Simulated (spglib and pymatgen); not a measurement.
CeCoSi2 structure problem

CeCoSi$_{2}$: orthorhombic, a = 4.0506 Å, b = 16.3637 Å, c = 4.0024 Å, α = 90.00°, β = 90.00°, γ = 90.00°.

Question: Give the spacings of the planes (213) and (032) and the angle between them.

Answer: d(213) = 1.112 Å, d(032) = 1.879 Å, angle between normals 36.3°; both lie in the zone [-7 -4 6].

Question: Compute d for (213) and (2 -1 2) and their interplanar angle.

Answer: d(213) = 1.112 Å, d(2 -1 2) = 1.418 Å, angle between normals 14.3°; both lie in the zone [5 2 -4].

Question: Compute d for (312) and (0 -1 1) and their interplanar angle.

Answer: d(312) = 1.117 Å, d(0 -1 1) = 3.888 Å, angle between normals 58.3°; both lie in the zone [1 -1 -1].

Coordinates from mp-7095 of the Materials Project (computed, not measured). Worked out with spglib and pymatgen to 0.01 Å.
